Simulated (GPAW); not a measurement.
**What a tighter setting buys: ecut, BeS (F-43m, 2 atoms in the cell)**

```yaml
crystal:
  lattice:
    - [0.00000, 2.40081, 2.40081]
    - [2.40081, 0.00000, 2.40081]
    - [2.40081, 2.40081, 0.00000]
  atoms:
    - { symbol: Be, position: [0.00000, 0.00000, 0.00000] }
    - { symbol: S, position: [0.75000, 0.75000, 0.75000] }
```

Level of theory: PBE, GPAW PAW datasets PBE (gpaw-data 1.0.1) (plane waves; GPAW).

Base settings: mode = pw; ecut = 850 eV; xc = PBE; kpts = 6 6 6; mesh shift (steps) = 0 0 0; occupations.name = fixed-uniform; nbands = -4; convergence.forces = 0.001 eV/Å; convergence.bands = -2; symmetry.symmorphic = false.

Misses are taken against the tightest run, 1700 eV, which need not be fully converged itself. The energy is the free energy per atom.

The count of work is k-points × plane waves × bands × iterations; it is no time, and leaves out set-up, grids and terms that scale otherwise. 

The starting cell comes from a database of computed structures (which also holds hypothetical and non-ambient phases and stackings), without a prior relaxation at this level. Its lattice was rescaled by a random factor within 2.5 % of one. In the base run, with a pressure of about 6 GPa the cell is away from its equilibrium volume at this level.

```csv
ecut,energy less reference (meV/atom),count of work / reference
340 eV,15.51,0.092
425 eV,8.83,0.12
510 eV,5.58,0.16
595 eV,3.57,0.20
680 eV,2.21,0.25
765 eV,1.35,0.30
850 eV,0.78,0.35
975 eV,0.31,0.43
1105 eV,0.11,0.52
1275 eV,0.03,0.61
1490 eV,0.00,0.86
1700 eV,0.00,1.0
```

Coarsest setting among those run that, with all tighter ones, holds the energy within 10 meV/atom of the reference: 425 eV, off by 8.8 meV/atom; it needs 0.12 of the reference's count of work.

Coarsest setting among those run that, with all tighter ones, holds the energy within 5 meV/atom of the reference: 595 eV, off by 3.6 meV/atom; it needs 0.20 of the reference's count of work.

The step from 425 eV to 765 eV: it takes the miss in the energy from 8.8 to 1.3 meV/atom, for 2.5 times the count of work.
